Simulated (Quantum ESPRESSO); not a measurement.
# Complex bands of CsGeF3 (cubic perovskite type) under compression and tension, part 3 of 4

Wanted: energy, gap and decay constants of CsGeF3 (cubic perovskite type) over a range of lattice constants.

Quantum ESPRESSO 7.5; plane-wave DFT, PBE, GBRV ultrasoft pseudopotentials.

So far: The starting structure; Self-consistent run, a = 4.276 Å; Complex band structure, a = 4.276 Å; Ground state, a = 4.413 Å.

The structure was built from a prototype and need not be the compound's stable phase.

**5. Complex band structure, a = 4.413 Å**

Level of this step: complex band structure by pwcond; plane-wave DFT, PBE, GBRV ultrasoft pseudopotentials (Quantum ESPRESSO).

The input, a1.cbs.in:

```
&inputcond
  outdir = './out'
  prefixl = 'a1.scf'
  band_file = 'a1.cbs'
  ikind = 0
  ewind = 4.0
  epsproj = 1e-05
  nz1 = 7
  energy0 = 9.45
  denergy = -0.35
/
3
  0.00000000 0.00000000 1.00000000
  0.50000000 0.00000000 1.00000000
  0.50000000 0.50000000 1.00000000
31
```

Run with:

```sh
$ OMP_NUM_THREADS=1 mpirun -n 2 pwcond.x -in a1.cbs.in > a1.cbs.out
```

What it wrote:

```text
[banner, memory and clock lines left out]
Program PWCOND v.7.5 starts
[citation notice left out]

[...]
./out/a1.scf.save/

     IMPORTANT: XC functional enforced from input :
     Exchange-correlation= PBE
                           (   1   4   3   4   0   0   0)
     Any further DFT definition will be discarded
     Please, verify this is what you really want

     Check: negative core charge=   -0.000001
     Reading collected, re-writing distributed wavefunctions

===== INPUT FILE containing the left lead =====

     GEOMETRY:

[...]
---  E-Ef =   -0.7000000  k =    0.5000000   0.5000000
---  ie =         30  ik =          3
 Nchannels of the left tip =            1
 Right moving states:
   k1(2pi/a)   k2(2pi/a)   E-Ef (eV)
   0.3010137  -0.0000000  -0.7000000
 Left moving states:
   k1(2pi/a)   k2(2pi/a)   E-Ef (eV)
  -0.3010137  -0.0000000  -0.7000000

---  E-Ef =   -1.0500000  k =    0.5000000   0.5000000
---  ie =         31  ik =          3
 Nchannels of the left tip =            1
 Right moving states:
   k1(2pi/a)   k2(2pi/a)   E-Ef (eV)
   0.1901822  -0.0000000  -1.0500000
 Left moving states:
   k1(2pi/a)   k2(2pi/a)   E-Ef (eV)
  -0.1901822  -0.0000000  -1.0500000

[...]
```

The job ended after 1.7 min (2 MPI ranks of Intel Xeon 6975P-C (Granite Rapids), shared host; peak memory 0.19 GiB; 3.4 min of CPU time).

K across = (0, 0) in the cell's reciprocal vectors; values within 0.0025 1/Å of each other count once, columns are sorted by size at each energy, a dash where no further value was kept. The Im kz of the slowest decaying states by energy, zero at the highest filled level of the SCF mesh:

| energy (eV) | decay 1 (Å⁻¹) | decay 2 (Å⁻¹) | decay 3 (Å⁻¹) |
| --- | --- | --- | --- |
| -1.05 | 0.274 | 0.559 | 0.791 |
| -0.70 | 0.286 | 0.553 | 0.781 |
| -0.35 | 0.293 | 0.545 | 0.769 |
| 0.00 | 0.294 | 0.534 | 0.754 |
| 0.35 | 0.291 | 0.521 | 0.736 |
| 0.70 | 0.283 | 0.506 | 0.716 |
| 1.05 | 0.27 | 0.488 | 0.692 |
| 1.40 | 0.25 | 0.468 | 0.665 |
| 1.75 | 0.221 | 0.445 | 0.634 |
| 2.10 | 0.178 | 0.419 | 0.599 |
| 2.45 | 0.104 | 0.389 | 0.557 |
| 2.80 | 0.354 | 0.508 | 0.673 |
| 3.15 | 0.312 | 0.448 | 0.636 |
| 3.50 | 0.26 | 0.371 | 0.595 |
| 3.85 | 0.184 | 0.255 | 0.547 |
| 4.55 | 0.107 | 0.42 | 0.426 |
| 4.90 | 0.04 | 0.111 | 0.115 |
| 5.25 | 0.191 | 0.238 | 0.675 |
| 5.60 | 0.208 | 0.291 | 0.585 |
| 5.95 | 0.089 | 0.272 | 0.348 |
| 6.30 | 0.101 | 0.317 | 0.333 |
| 6.65 | 0.161 | 0.375 | 0.411 |
| 7.00 | 0.239 | 0.407 | 0.428 |
| 7.35 | 0.075 | 0.284 | 0.435 |
| 7.70 | 0.217 | 0.313 | 0.445 |
| 8.05 | 0.257 | 0.33 | 0.446 |
| 8.40 | 0.266 | 0.34 | 0.443 |
| 8.75 | 0.047 | 0.255 | 0.343 |
| 9.10 | 0.062 | 0.155 | 0.225 |
| 9.45 | 0.075 | 0.173 | 0.187 |

**6. SCF with pw.x, a = 4.549 Å**

The input, a2.scf.in:

```
&control
  prefix = 'a2.scf'
  outdir = './out'
  pseudo_dir = './pseudo'
  calculation = 'scf'
  tprnfor = .true.
/
&system
  ibrav = 0
  nat = 5
  ntyp = 3
  ecutwfc = 40
  ecutrho = 200
  occupations = 'fixed'
  nbnd = 26
/
&electrons
  conv_thr = 1e-09
  mixing_beta = 0.6
  electron_maxstep = 120
/
ATOMIC_SPECIES
  Cs  132.9055  cs_pbe_v1.uspp.F.UPF
  F   18.9984  f_pbe_v1.4.uspp.F.UPF
  Ge  72.6300  ge_pbe_v1.4.uspp.F.UPF
CELL_PARAMETERS angstrom
  4.54900000000000 0.00000000000000 0.00000000000000
  0.00000000000000 4.54900000000000 0.00000000000000
  0.00000000000000 0.00000000000000 4.54900000000000
ATOMIC_POSITIONS crystal
  Cs  0.000000000000 0.000000000000 0.000000000000
  F   0.500000000000 0.500000000000 0.000000000000
  Ge  0.500000000000 0.500000000000 0.500000000000
  F   0.500000000000 0.000000000000 0.500000000000
  F   0.000000000000 0.500000000000 0.500000000000
K_POINTS automatic
  6 6 6 0 0 0
```

Run with:

```sh
$ OMP_NUM_THREADS=1 mpirun -n 2 pw.x -nk 2 -in a2.scf.in > a2.scf.out
```

What it wrote:

```text
[banner, memory and clock lines left out]
Program PWSCF v.7.5 starts
[...]
Message from routine setup:
[...]
number of electrons       =        44.00
     number of Kohn-Sham states=           26
     kinetic-energy cutoff     =      40.0000  Ry
     charge density cutoff     =     200.0000  Ry
[...]
number of k points=    20
[...]
Dense  grid:    30551 G-vectors     FFT dimensions: (  40,  40,  40)
[...]
Starting wfcs are   34 randomized atomic wfcs
[...]
estimated scf accuracy    <       0.66438324 Ry
[...]
estimated scf accuracy    <       0.62736392 Ry
[...]
estimated scf accuracy    <       0.00533269 Ry
[...]
estimated scf accuracy    <       0.00026899 Ry
[...]
estimated scf accuracy    <       0.00002080 Ry
[...]
estimated scf accuracy    <       0.00000250 Ry
[...]
estimated scf accuracy    <       0.00000043 Ry
[...]
estimated scf accuracy    <          3.2E-09 Ry
[...]
highest occupied, lowest unoccupied level (ev):     5.9281    7.9367
!    total energy              =    -422.95243180 Ry
     estimated scf accuracy    <          6.9E-10 Ry
[...]
one-electron contribution =    -241.97575790 Ry
     hartree contribution      =     151.16919977 Ry
     xc contribution           =    -116.59373674 Ry
     ewald contribution        =    -215.55213692 Ry
     convergence has been achieved in   9 iterations
[...]
Total force =     0.000000     Total SCF correction =     0.000000
[...]
```

Elapsed: 7.7 s, on 2 MPI ranks; peak memory 0.2 GiB; 15 s of CPU time.

This step gave:

```
free energy                          : -5754.5610 eV
valence top, on the run's zero       : 5.928 eV
conduction bottom, on the run's zero : 7.937 eV
gap by band count                    : 2.009 eV
```

The run needed 9 iterations to bring the estimated error under 1e-09 Ry.

**7. Complex band structure, a = 4.549 Å**

a2.cbs.in, as its differences from the input of step 5:

```diff
@@ -2,4 +2,4 @@
   outdir = './out'
-  prefixl = 'a1.scf'
-  band_file = 'a1.cbs'
+  prefixl = 'a2.scf'
+  band_file = 'a2.cbs'
   ikind = 0
```

Run with:

```sh
$ OMP_NUM_THREADS=1 mpirun -n 2 pwcond.x -in a2.cbs.in > a2.cbs.out
```

What it wrote:

```text
[banner, memory and clock lines left out]
Program PWCOND v.7.5 starts
[citation notice left out]

[...]
./out/a2.scf.save/

     IMPORTANT: XC functional enforced from input :
     Exchange-correlation= PBE
                           (   1   4   3   4   0   0   0)
     Any further DFT definition will be discarded
     Please, verify this is what you really want

     Check: negative core charge=   -0.000001
     Reading collected, re-writing distributed wavefunctions

===== INPUT FILE containing the left lead =====

     GEOMETRY:

[...]
---  E-Ef =   -0.7000000  k =    0.5000000   0.5000000
---  ie =         30  ik =          3
 Nchannels of the left tip =            1
 Right moving states:
   k1(2pi/a)   k2(2pi/a)   E-Ef (eV)
   0.2678422  -0.0000000  -0.7000000
 Left moving states:
   k1(2pi/a)   k2(2pi/a)   E-Ef (eV)
  -0.2678422  -0.0000000  -0.7000000

---  E-Ef =   -1.0500000  k =    0.5000000   0.5000000
---  ie =         31  ik =          3
 Nchannels of the left tip =            1
 Right moving states:
   k1(2pi/a)   k2(2pi/a)   E-Ef (eV)
   0.1026932   0.0000000  -1.0500000
 Left moving states:
   k1(2pi/a)   k2(2pi/a)   E-Ef (eV)
  -0.1026932   0.0000000  -1.0500000

[...]
```

The job ended after 1.9 min (2 MPI ranks; peak memory 0.2 GiB).

K across = (0, 0) in the cell's reciprocal vectors; values within 0.0025 1/Å of each other count once, columns are sorted by size at each energy, a dash where no further value was kept. Im kz of the slowest decaying states against energy, zero at the highest filled level of the SCF mesh:

| energy (eV) | decay 1 (Å⁻¹) | decay 2 (Å⁻¹) | decay 3 (Å⁻¹) |
| --- | --- | --- | --- |
| -1.05 | 0.263 | 0.578 | 0.808 |
| -0.70 | 0.28 | 0.576 | 0.809 |
| 0.00 | 0.296 | 0.565 | 0.794 |
| 0.35 | 0.296 | 0.555 | 0.782 |
| 1.05 | 0.282 | 0.529 | 0.75 |
| 1.40 | 0.267 | 0.512 | 0.73 |
| 2.10 | 0.211 | 0.472 | 0.68 |
| 2.45 | 0.161 | 0.448 | 0.649 |
| 2.80 | 0.055 | 0.421 | 0.614 |
| 3.50 | 0.354 | 0.525 | 0.662 |
| 3.85 | 0.311 | 0.466 | 0.623 |
| 4.55 | 0.19 | 0.279 | 0.507 |
| 4.90 | 0.044 | 0.311 | 0.473 |
| 5.60 | 0.11 | 0.359 | 0.729 |
| 5.95 | 0.147 | 0.221 | 0.352 |
| 6.30 | 0.194 | 0.309 | 0.374 |
| 7.00 | 0.108 | 0.178 | 0.232 |
| 7.35 | 0.257 | 0.416 | 0.446 |
| 8.05 | 0.192 | 0.33 | 0.438 |
| 8.40 | 0.256 | 0.346 | 0.44 |
| 9.10 | 0.052 | 0.147 | 0.27 |
| 9.45 | 0.069 | 0.198 | 0.248 |

K across = (1/2, 0) in the cell's reciprocal vectors; values within 0.0025 1/Å of each other count once, columns are sorted by size at each energy, a dash where no further value was kept. The Im kz of the slowest decaying states by energy, zero at the highest filled level of the SCF mesh:

| energy (eV) | decay 1 (Å⁻¹) | decay 2 (Å⁻¹) | decay 3 (Å⁻¹) |
| --- | --- | --- | --- |
| -1.05 | 0.07 | 0.757 | 0.843 |
| -0.70 | 0.172 | 0.737 | 0.768 |
| -0.35 | 0.216 | 0.716 | 0.773 |
| 0.00 | 0.241 | 0.694 | 0.774 |
| 0.35 | 0.254 | 0.67 | 0.771 |
| 0.70 | 0.26 | 0.644 | 0.765 |
| 1.05 | 0.258 | 0.615 | 0.757 |
| 1.40 | 0.248 | 0.583 | 0.739 |
| 1.75 | 0.232 | 0.545 | 0.7 |
| 2.10 | 0.205 | 0.496 | 0.649 |
| 2.45 | 0.163 | 0.422 | 0.574 |
| 2.80 | 0.083 | 0.2 | 0.414 |
| 3.15 | 0.424 | 0.644 | 0.737 |
| 3.50 | 0.513 | 0.615 | 0.673 |
| 3.85 | 0.56 | 0.583 | 0.595 |
| 4.20 | 0.514 | 0.546 | 0.59 |
| 4.55 | 0.437 | 0.505 | 0.602 |
| 4.90 | 0.36 | 0.459 | 0.548 |
| 5.25 | 0.123 | 0.271 | 0.406 |
| 5.60 | 0.121 | 0.218 | 0.343 |
| 5.95 | 0.263 | 0.275 | 0.489 |
| 6.30 | 0.14 | 0.31 | 0.317 |
| 6.65 | 0.241 | 0.348 | 0.384 |
| 7.00 | 0.255 | 0.371 | 0.386 |
| 7.35 | 0.388 | 0.493 | 0.737 |
| 7.70 | 0.399 | 0.533 | 0.736 |
| 8.05 | 0.213 | 0.405 | 0.567 |
| 8.40 | 0.279 | 0.406 | 0.604 |
| 8.75 | 0.3 | 0.399 | 0.574 |
| 9.10 | 0.096 | 0.298 | 0.381 |
| 9.45 | 0.119 | 0.282 | 0.344 |

K across = (1/2, 1/2) in the cell's reciprocal vectors; values within 0.0025 1/Å of each other count once, columns are sorted by size at each energy, a dash where no further value was kept. Im kz of the slowest decaying states against energy, zero at the highest filled level of the SCF mesh:

| energy (eV) | decay 1 (Å⁻¹) | decay 2 (Å⁻¹) | decay 3 (Å⁻¹) |
| --- | --- | --- | --- |
| -1.05 | 0.579 | 0.885 | 1.08 |
| -0.70 | 0.571 | 0.948 | 1.09 |
| -0.35 | 0.556 | 1.01 | 1.09 |
| 0.00 | 0.535 | 1.07 | 1.08 |
| 0.35 | 0.135 | 0.506 | 1.02 |
| 0.70 | 0.162 | 0.467 | 0.954 |
| 1.05 | 0.164 | 0.416 | 0.898 |
| 1.40 | 0.147 | 0.346 | 0.848 |
| 1.75 | 0.105 | 0.236 | 0.802 |
| 2.10 | 0.759 | 1.04 | 1.15 |
| 2.45 | 0.718 | 1.02 | 1.14 |
| 2.80 | 0.677 | 1.01 | 1.13 |
| 3.15 | 0.202 | 0.637 | 0.991 |
| 3.50 | 0.294 | 0.596 | 0.973 |
| 3.85 | 0.346 | 0.554 | 0.954 |
| 4.20 | 0.379 | 0.509 | 0.934 |
| 4.55 | 0.4 | 0.461 | 0.911 |
| 4.90 | 0.408 | 0.887 | - |
| 5.25 | 0.081 | 0.348 | 0.413 |
| 5.60 | 0.12 | 0.276 | 0.407 |
| 5.95 | 0.122 | 0.176 | 0.393 |
| 6.30 | 0.08 | 0.366 | 0.77 |
| 6.65 | 0.322 | 0.733 | 0.912 |
| 7.00 | 0.239 | 0.691 | 0.878 |
| 7.35 | 0.64 | 0.84 | 0.903 |
| 7.70 | 0.573 | 0.798 | 0.847 |
| 8.05 | 0.231 | 0.414 | 0.752 |
| 8.40 | 0.364 | 0.47 | 0.699 |
| 8.75 | 0.451 | 0.495 | 0.588 |
| 9.10 | 0.402 | 0.502 | 0.512 |
| 9.45 | 0.038 | 0.488 | 0.508 |

**8. Ground state, a = 4.686 Å**

a3.scf.in, as its differences from the input of step 6:

```diff
@@ -1,3 +1,3 @@
 &control
-  prefix = 'a2.scf'
+  prefix = 'a3.scf'
   outdir = './out'
@@ -26,5 +26,5 @@
 CELL_PARAMETERS angstrom
-  4.54900000000000 0.00000000000000 0.00000000000000
-  0.00000000000000 4.54900000000000 0.00000000000000
-  0.00000000000000 0.00000000000000 4.54900000000000
+  4.68600000000000 0.00000000000000 0.00000000000000
+  0.00000000000000 4.68600000000000 0.00000000000000
+  0.00000000000000 0.00000000000000 4.68600000000000
 ATOMIC_POSITIONS crystal
```

Run with:

```sh
$ OMP_NUM_THREADS=1 mpirun -n 2 pw.x -nk 2 -in a3.scf.in > a3.scf.out
```

What it wrote:

```text
[banner, memory and clock lines left out]
Program PWSCF v.7.5 starts
[...]
Message from routine setup:
[...]
number of electrons       =        44.00
     number of Kohn-Sham states=           26
     kinetic-energy cutoff     =      40.0000  Ry
     charge density cutoff     =     200.0000  Ry
[...]
number of k points=    20
[...]
Dense  grid:    33131 G-vectors     FFT dimensions: (  40,  40,  40)
[...]
Starting wfcs are   34 randomized atomic wfcs
[...]
estimated scf accuracy    <       0.73599346 Ry
[...]
estimated scf accuracy    <       0.77714959 Ry
[...]
estimated scf accuracy    <       0.00755149 Ry
[...]
estimated scf accuracy    <       0.00045102 Ry
[...]
estimated scf accuracy    <       0.00003193 Ry
[...]
estimated scf accuracy    <       0.00000296 Ry
[...]
estimated scf accuracy    <       0.00000014 Ry
[...]
estimated scf accuracy    <          5.9E-09 Ry
[...]
estimated scf accuracy    <          2.4E-09 Ry
[...]
highest occupied, lowest unoccupied level (ev):     4.4473    6.7976
!    total energy              =    -422.94574580 Ry
     estimated scf accuracy    <          1.5E-10 Ry
[...]
one-electron contribution =    -251.90665561 Ry
     hartree contribution      =     154.68334838 Ry
     xc contribution           =    -116.47218870 Ry
     ewald contribution        =    -209.25024986 Ry
     convergence has been achieved in  10 iterations
[...]
Total force =     0.000000     Total SCF correction =     0.000000
[...]
```

Wall time 8.7 s (2 MPI ranks); peak memory 0.21 GiB.

This step gave:

* free energy: -5754.4700 eV
* valence top, on the run's zero: 4.447 eV
* conduction bottom, on the run's zero: 6.798 eV
* gap by band count: 2.350 eV

**9. Complex band structure, a = 4.686 Å**

a3.cbs.in, as its differences from the input of step 7:

```diff
@@ -2,4 +2,4 @@
   outdir = './out'
-  prefixl = 'a2.scf'
-  band_file = 'a2.cbs'
+  prefixl = 'a3.scf'
+  band_file = 'a3.cbs'
   ikind = 0
```

Run with:

```sh
$ OMP_NUM_THREADS=1 mpirun -n 2 pwcond.x -in a3.cbs.in > a3.cbs.out
```

What it wrote:

```text
[banner, memory and clock lines left out]
Program PWCOND v.7.5 starts
[citation notice left out]

[...]
./out/a3.scf.save/

     IMPORTANT: XC functional enforced from input :
     Exchange-correlation= PBE
                           (   1   4   3   4   0   0   0)
     Any further DFT definition will be discarded
     Please, verify this is what you really want

     Check: negative core charge=   -0.000001
     Reading collected, re-writing distributed wavefunctions

===== INPUT FILE containing the left lead =====

     GEOMETRY:

[...]
Left moving states:
   k1(2pi/a)   k2(2pi/a)   E-Ef (eV)
[... further energies and points left out ...]
---  E-Ef =   -0.7000000  k =    0.5000000   0.5000000
---  ie =         30  ik =          3
 Nchannels of the left tip =            1
 Right moving states:
   k1(2pi/a)   k2(2pi/a)   E-Ef (eV)
   0.2249902  -0.0000000  -0.7000000
 Left moving states:
   k1(2pi/a)   k2(2pi/a)   E-Ef (eV)
  -0.2249902  -0.0000000  -0.7000000

---  E-Ef =   -1.0500000  k =    0.5000000   0.5000000
---  ie =         31  ik =          3
 Nchannels of the left tip =            0
 Right moving states:
   k1(2pi/a)   k2(2pi/a)   E-Ef (eV)
 Left moving states:
   k1(2pi/a)   k2(2pi/a)   E-Ef (eV)

[...]
```

Elapsed: 2 min, on 2 MPI ranks; peak memory 0.2 GiB.

Read from the output:

* peak of the smallest κ at (1/2, 0): 0.264 Å⁻¹

K across = (0, 0) in the cell's reciprocal vectors; values within 0.0025 1/Å of each other count once, columns are sorted by size at each energy, a dash where no further value was kept. The Im kz of the slowest decaying states by energy, zero at the highest filled level of the SCF mesh:

| energy (eV) | decay 1 (Å⁻¹) | decay 2 (Å⁻¹) | decay 3 (Å⁻¹) |
| --- | --- | --- | --- |
| -1.05 | 0.246 | 0.586 | 0.794 |
| -0.70 | 0.27 | 0.59 | 0.816 |
| -0.35 | 0.285 | 0.59 | 0.82 |
| 0.00 | 0.295 | 0.587 | 0.818 |
| 0.35 | 0.299 | 0.58 | 0.812 |
| 0.70 | 0.297 | 0.571 | 0.802 |
| 1.05 | 0.291 | 0.56 | 0.79 |
| 1.40 | 0.278 | 0.546 | 0.775 |
| 1.75 | 0.259 | 0.529 | 0.757 |
| 2.10 | 0.232 | 0.511 | 0.736 |
| 2.45 | 0.191 | 0.49 | 0.712 |
| 2.80 | 0.125 | 0.466 | 0.684 |
| 3.15 | 0.439 | 0.652 | 0.747 |
| 3.50 | 0.408 | 0.616 | 0.716 |
| 3.85 | 0.374 | 0.573 | 0.682 |
| 4.55 | 0.285 | 0.459 | 0.545 |
| 4.90 | 0.225 | 0.371 | 0.377 |
| 5.25 | 0.136 | 0.25 | 0.512 |
| 5.60 | 0.035 | 0.467 | 0.826 |
| 5.95 | 0.219 | 0.435 | 0.756 |
| 6.30 | 0.137 | 0.27 | 0.427 |
| 6.65 | 0.272 | 0.275 | 0.434 |
| 7.00 | 0.242 | 0.34 | 0.448 |
| 7.35 | 0.171 | 0.214 | 0.314 |
| 7.70 | 0.281 | 0.406 | 0.478 |
| 8.05 | 0.319 | 0.422 | 0.492 |
| 8.40 | 0.187 | 0.343 | 0.43 |
| 8.75 | 0.26 | 0.356 | 0.433 |
| 9.10 | 0.051 | 0.132 | 0.283 |
| 9.45 | 0.069 | 0.205 | 0.28 |

(Continued in part 4 of 4.)

[Logs are printed without paths, hosts, clocks, repeated set-up lines and the standing remarks that a program may print on its own settings, such as how far it seeks lower states.]

[Hosts, paths, dates, database ids (printed as entryN), source tags and the programs' standing remarks are cut or masked in the printed files.]

[Maps of the electrostatic potential energy from the unnamed code leave out the sawtooth potential of an applied field or a dipole correction, so their vacuum need not be flat; planar profiles and work functions include it.]
